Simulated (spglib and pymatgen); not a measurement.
Space group C2/c (No. 15); a = 10.1346 Å, b = 9.7686 Å, c = 4.4276 Å, α = 90.00°, β = 91.06°, γ = 90.00°

```json
[
 {"atom": "Ca", "site": "4e", "symmetry": "2", "x": "0.0000", "y": "0.2078", "z": "0.7500"},
 {"atom": "B", "site": "8f", "symmetry": "1", "x": "0.2089", "y": "0.0676", "z": "0.3111"},
 {"atom": "H", "site": "8f", "symmetry": "1", "x": "0.3848", "y": "0.0245", "z": "0.1296"},
 {"atom": "H", "site": "8f", "symmetry": "1", "x": "0.2031", "y": "0.2747", "z": "0.2162"},
 {"atom": "O", "site": "8f", "symmetry": "1", "x": "0.1674", "y": "0.0488", "z": "0.6242"},
 {"atom": "O", "site": "8f", "symmetry": "1", "x": "0.3580", "y": "0.0830", "z": "0.3016"},
 {"atom": "O", "site": "8f", "symmetry": "1", "x": "0.1431", "y": "0.1965", "z": "0.2017"}
]
```

Which reflections appear in the electron diffraction pattern down [211]?

one of each Friedel pair, out to 0.81 1/Å (kinematic intensities, thin crystal, no double diffraction; above 0.5 % of the strongest):

| hkl | g (1/Å) | d (Å) | I (%) |
|---|---|---|---|
| 1 -1 -1 | 0.265 | 3.768 | 60 |
| 1 -3 1 | 0.395 | 2.533 | 100 |
| 2 -4 0 | 0.455 | 2.200 | 7.2 |
| 0 2 -2 | 0.496 | 2.016 | 33 |
| 2 -2 -2 | 0.531 | 1.884 | 48 |
| 3 -5 -1 | 0.631 | 1.585 | 3.0 |
| 1 1 -3 | 0.691 | 1.448 | 6.2 |
| 3 -3 -3 | 0.796 | 1.256 | 10.0 |
| 3 -7 1 | 0.809 | 1.236 | 1.8 |

Structure: Materials Project mp-696618, relaxed with DFT. Analysis: spglib and pymatgen, 0.01 Å.
